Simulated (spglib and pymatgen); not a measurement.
## La5Al2Ru3: one structure

```yaml
crystal:
  lattice:
    - [-4.98733, 4.98733, 4.98733]
    - [4.98733, -4.98733, 4.98733]
    - [4.98733, 4.98733, -4.98733]
  atoms:
    - { symbol: La, position: [0.25000, 0.68990, 0.43990] }
    - { symbol: La, position: [0.75000, 0.81010, 0.06010] }
    - { symbol: La, position: [0.43990, 0.25000, 0.68990] }
    - { symbol: La, position: [0.06010, 0.75000, 0.81010] }
    - { symbol: La, position: [0.68990, 0.43990, 0.25000] }
    - { symbol: La, position: [0.81010, 0.06010, 0.75000] }
    - { symbol: La, position: [0.21114, 0.21114, 0.21114] }
    - { symbol: La, position: [0.50000, 0.00000, 0.28886] }
    - { symbol: La, position: [0.28886, 0.50000, 0.00000] }
    - { symbol: La, position: [0.00000, 0.28886, 0.50000] }
    - { symbol: Al, position: [0.50000, 0.00000, 0.91332] }
    - { symbol: Al, position: [0.58668, 0.58668, 0.58668] }
    - { symbol: Al, position: [0.00000, 0.91332, 0.50000] }
    - { symbol: Al, position: [0.91332, 0.50000, 0.00000] }
    - { symbol: Ru, position: [0.25000, 0.11721, 0.86721] }
    - { symbol: Ru, position: [0.75000, 0.38279, 0.63279] }
    - { symbol: Ru, position: [0.86721, 0.25000, 0.11721] }
    - { symbol: Ru, position: [0.63279, 0.75000, 0.38279] }
    - { symbol: Ru, position: [0.11721, 0.86721, 0.25000] }
    - { symbol: Ru, position: [0.38279, 0.63279, 0.75000] }
```

Q: Convert this structure to an XYZ file.

A: 
```xyz
20
Lattice="-4.9873 4.9873 4.9873 4.9873 -4.9873 4.9873 4.9873 4.9873 -4.9873" Properties=species:S:1:pos:R:3 pbc="T T T"
La     4.3879     0.0000     2.4937
La     0.5995     0.0000     7.4810
La     2.4937     4.3879     0.0000
La     7.4810     0.5995     0.0000
La     0.0000     2.4937     4.3879
La     0.0000     7.4810     0.5995
La     1.0530     1.0530     1.0530
La    -1.0530     3.9343     1.0530
La     1.0530    -1.0530     3.9343
La     3.9343     1.0530    -1.0530
Al     7.0487     2.0614     2.9260
Al     2.9260     2.9260     2.9260
Al     7.0487    -2.0614     2.0614
Al    -2.0614     2.0614     7.0487
Ru     3.6628     4.9873    -2.4937
Ru     1.3245     4.9873     2.4937
Ru    -2.4937     3.6628     4.9873
Ru     2.4937     1.3245     4.9873
Ru     4.9873    -2.4937     3.6628
Ru     4.9873     2.4937     1.3245
```

Coordinates from mp-1185199 of the Materials Project (computed, not measured). Worked out with spglib and pymatgen to 0.01 Å.
